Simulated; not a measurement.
We look at the energy change from cell B to cell A (1 N replaced by As, in a slab cell with four atoms a plane). Reaction: cell B + As (R-3m) → cell A + 1/2 N2 (gas). Negative: the products are lower in energy.

Cell A: a slab of GaN (wurtzite, P6₃mc) cut along (0001), 34 atoms, hexagonal cell of 6.39 Å (35.4 Å²), symmetry P3m1 within 0.02 Å, 11.5 Å thick under 16 Å of vacuum, in-plane vectors held at the crystal's; planes from bottom to top: Ga | Ga4N4 | N4 | Ga4 | N4 | Ga4 | GaN4 | Ga3 | As, its two faces unlike (dipole correction applied); added, foreign or displaced atoms, above the top plane and below the bottom plane: Ga bound to 3 N at 1.99 Å; As bound to 3 Ga at 2.54 Å; spin state with PBE: run without spin, k-point mesh 4×4×1.
```
CELL_PARAMETERS angstrom
      6.39309     0.00000     0.00000
      3.19655     5.53658     0.00000
      0.00000     0.00000    27.06979
ATOMIC_POSITIONS crystal
  N  0.00000 0.00000 0.33353
  Ga 0.15633 0.15633 0.35887
  N  0.16725 0.16725 0.43066
  Ga 0.00000 0.00000 0.45313
  N  0.00000 0.00000 0.52479
  Ga 0.16933 0.16933 0.54601
  N  0.16764 0.16764 0.61815
  Ga 0.00000 0.00000 0.62747
  N  0.02183 0.48909 0.33015
  Ga 0.15633 0.68734 0.35887
  N  0.16725 0.66550 0.43066
  Ga 0.99184 0.50408 0.45122
  N  0.99150 0.50425 0.52418
  Ga 0.16933 0.66134 0.54601
  N  0.16764 0.66472 0.61815
  Ga 0.01849 0.49076 0.65116
  N  0.48909 0.02183 0.33015
  Ga 0.68734 0.15633 0.35887
  N  0.66550 0.16725 0.43066
  Ga 0.50408 0.99184 0.45122
  N  0.50425 0.99150 0.52418
  Ga 0.66134 0.16933 0.54601
  N  0.66472 0.16764 0.61815
  Ga 0.49076 0.01849 0.65116
  N  0.48909 0.48909 0.33015
  Ga 0.66667 0.66667 0.34297
  N  0.66667 0.66667 0.42093
  Ga 0.50408 0.50408 0.45122
  N  0.50425 0.50425 0.52418
  Ga 0.66667 0.66667 0.55442
  N  0.66667 0.66667 0.63069
  Ga 0.49076 0.49076 0.65116
  Ga 0.33333 0.33333 0.29369
  As 0.33333 0.33333 0.71957
```

Cell B: a slab of GaN (wurtzite, P6₃mc) cut along (0001), 34 atoms, hexagonal cell of 6.39 Å (35.4 Å²), symmetry P3m1 within 0.02 Å, 10.8 Å thick under 16 Å of vacuum, in-plane vectors held at the crystal's; planes from bottom to top: Ga | Ga4N4 | N4 | Ga4 | N4 | Ga4 | Ga4N4 | N, its two faces unlike (dipole correction applied); added, foreign or displaced atoms, above the top plane and below the bottom plane: Ga bound to 3 N at 2.00 Å; N bound to 3 Ga at 2.01 Å; partly filled levels (a metallic host or states in the gap) with PBE; spin state with PBE: run without spin, k-point mesh 4×4×1.
```yaml
crystal:
  lattice:
    - [6.39309, 0.00000, 0.00000]
    - [3.19655, 5.53658, 0.00000]
    - [0.00000, 0.00000, 26.39769]
  atoms:
    - { symbol: N, position: [0.00000, 0.00000, 0.34293] }
    - { symbol: Ga, position: [0.15713, 0.15713, 0.36798] }
    - { symbol: N, position: [0.16767, 0.16767, 0.44194] }
    - { symbol: Ga, position: [0.00000, 0.00000, 0.46401] }
    - { symbol: N, position: [0.00000, 0.00000, 0.53755] }
    - { symbol: Ga, position: [0.16882, 0.16882, 0.55918] }
    - { symbol: N, position: [0.16545, 0.16545, 0.63315] }
    - { symbol: Ga, position: [0.00000, 0.00000, 0.64286] }
    - { symbol: N, position: [0.02167, 0.48916, 0.33862] }
    - { symbol: Ga, position: [0.15713, 0.68574, 0.36798] }
    - { symbol: N, position: [0.16767, 0.66466, 0.44194] }
    - { symbol: Ga, position: [0.99099, 0.50450, 0.46278] }
    - { symbol: N, position: [0.99027, 0.50486, 0.53815] }
    - { symbol: Ga, position: [0.16882, 0.66235, 0.55918] }
    - { symbol: N, position: [0.16545, 0.66909, 0.63315] }
    - { symbol: Ga, position: [0.03404, 0.48298, 0.66731] }
    - { symbol: N, position: [0.48916, 0.02167, 0.33862] }
    - { symbol: Ga, position: [0.68574, 0.15713, 0.36798] }
    - { symbol: N, position: [0.66466, 0.16767, 0.44194] }
    - { symbol: Ga, position: [0.50450, 0.99099, 0.46278] }
    - { symbol: N, position: [0.50486, 0.99027, 0.53815] }
    - { symbol: Ga, position: [0.66235, 0.16882, 0.55918] }
    - { symbol: N, position: [0.66909, 0.16545, 0.63315] }
    - { symbol: Ga, position: [0.48298, 0.03404, 0.66731] }
    - { symbol: N, position: [0.48916, 0.48916, 0.33862] }
    - { symbol: Ga, position: [0.66667, 0.66667, 0.35144] }
    - { symbol: N, position: [0.66667, 0.66667, 0.43204] }
    - { symbol: Ga, position: [0.50450, 0.50450, 0.46278] }
    - { symbol: N, position: [0.50486, 0.50486, 0.53815] }
    - { symbol: Ga, position: [0.66667, 0.66667, 0.56995] }
    - { symbol: N, position: [0.66667, 0.66667, 0.65184] }
    - { symbol: Ga, position: [0.48298, 0.48298, 0.66731] }
    - { symbol: Ga, position: [0.33333, 0.33333, 0.30021] }
    - { symbol: N, position: [0.33333, 0.33333, 0.71023] }
```

Reference: As (R-3m), 2 atoms in the cell, k-point mesh 12×12×12 on the run's own vectors. Conventional cell: a = 3.784 Å, b = 3.784 Å, c = 10.104 Å, α = 90.00°, β = 90.00°, γ = 120.00°.

Reference: an isolated N2 molecule (singlet) in a box of 11 × 11 × 13 Å.

Plane-wave PAW calculations with the program, its default PAW set, cutoff 420 eV, 500 eV for r2SCAN. The structures are at rest with PBE+D3(BJ), within the held lattices; other levels are single points on them. HSE06 runs on coarser k-point meshes, mended by the PBE difference between the two meshes. Some cells are metallic or hold partly filled levels, where a hybrid on a coarse mesh is less sure. Neutral cells; Fermi-Dirac smearing of at most 0.05 eV in the solids, energies taken to zero width. The lattices are those relaxed with PBE+D3(BJ), so at other levels the solids can be strained, which adds to the spread. Larger cells are relaxed from a start prepared with the learned potential CHGNet, on a coarser mesh till forces fall under 0.03 eV/Å, which some starts already meet. A dispersion term (D3(BJ), or D4 for r2SCAN) was computed beside these levels and is taken off wherever the name lacks it. The PAW files were made for PBE and serve at the other functionals too. Space groups of crystals are read within 0.01 Å. No zero-point or thermal terms. Cells are local rest points, mostly with their start's symmetry. No correction for cell size. Cell A has symmetry P3m1 within 0.02 Å and got no random move, so less symmetric positions, which may lie lower, weren't tried. Cell B has symmetry P3m1 within 0.02 Å and got no random move, so less symmetric positions, which may lie lower, weren't tried.

Task: Give the value at the level r2SCAN.

Result: -1.93 eV, for cell B + As (R-3m) → cell A + 1/2 N2 (gas).

Task: List the value at the remaining levels and say how far they part.

Result: 
```tsv
Functional	value (eV)	less r2SCAN
PBE	-1.88	0.05
PBE+D3(BJ)	-1.65	0.28
r2SCAN+D4	-1.84	0.09
HSE06	-2.20	-0.27
```

The levels shown span 0.55 eV, from HSE06 (-2.20) to PBE+D3(BJ) (-1.65).
